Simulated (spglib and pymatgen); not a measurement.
Simulated powder pattern, Co Kα, λ = 1.79026 Å (kinematic, ideal powder, no thermal factors, no anomalous dispersion; the 14 strongest lines at most, above 1 %, up to 2θ = 90°):

| 2θ (°) | I/Imax (%) |
|---|---|
| 25.40 | 100 |
| 29.24 | 33 |
| 32.96 | 53 |
| 33.87 | 72 |
| 36.86 | 26 |
| 37.61 | 98 |
| 39.26 | 42 |
| 40.56 | 31 |
| 41.42 | 77 |
| 47.21 | 32 |
| 52.16 | 33 |
| 53.92 | 35 |
| 54.05 | 39 |
| 54.44 | 27 |

Task: To which candidate does the pattern belong?
A. Ba(CuS)2, Pnma (No. 62), a = 9.2448 Å, b = 4.0398 Å, c = 10.3893 Å, α = β = γ = 90.00°
B. EuZrS3, Pnma (No. 62), a = 7.1539 Å, b = 9.6659 Å, c = 6.5652 Å, α = β = γ = 90.00°
C. Na2Cu4S3, C2/m (No. 12), a = 16.0528 Å, b = 3.8209 Å, c = 10.2745 Å, α = γ = 90.00°, β = 108.08°
D. Eu2CuS3, Pnma (No. 62), a = 10.6592 Å, b = 3.9400 Å, c = 12.6233 Å, α = β = γ = 90.00°

Result: D, Eu2CuS3, Pnma (No. 62), a = 10.6592 Å, b = 3.9400 Å, c = 12.6233 Å, α = β = γ = 90.00°

Other candidates: Na2Cu4S3, DFT-relaxed, Materials Project mp-17625; Ba(CuS)2, DFT-relaxed, Materials Project mp-5970; EuZrS3, DFT-relaxed, Materials Project mp-1189927.

The structure is the DFT-relaxed one (GGA, GGA+U or r2SCAN) of Materials Project entry mp-1192020. Worked out with spglib and pymatgen to 0.01 Å.
